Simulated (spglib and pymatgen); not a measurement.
Cs₂KPdF₆: one structure

```yaml
crystal:
  lattice:
    - [0.00000, 4.66387, 4.66387]
    - [4.66387, 0.00000, 4.66387]
    - [4.66387, 4.66387, 0.00000]
  atoms:
    - { symbol: K, position: [0.50000, 0.50000, 0.50000] }
    - { symbol: Cs, position: [0.75000, 0.75000, 0.75000] }
    - { symbol: Cs, position: [0.25000, 0.25000, 0.25000] }
    - { symbol: Pd, position: [0.00000, 0.00000, 0.00000] }
    - { symbol: F, position: [0.77798, 0.22202, 0.22202] }
    - { symbol: F, position: [0.22202, 0.77798, 0.77798] }
    - { symbol: F, position: [0.22202, 0.77798, 0.22202] }
    - { symbol: F, position: [0.77798, 0.22202, 0.77798] }
    - { symbol: F, position: [0.22202, 0.22202, 0.77798] }
    - { symbol: F, position: [0.77798, 0.77798, 0.22202] }
```

Problem. Give the reciprocal lattice vectors (with 2π) and the volume of the Brillouin zone.

Solution. rows in 1/Å:
```
-0.6736   0.6736   0.6736
 0.6736  -0.6736   0.6736
 0.6736   0.6736  -0.6736
```

Zone volume 1.223 Å⁻³.

Problem. How many irreducible k-points remain of a Γ-centred 4×4×4 mesh, with time reversal?

Solution. 8 of 64.

Coordinates from mp-1113037 of the Materials Project (computed, not measured). Worked out with spglib and pymatgen to 0.01 Å.
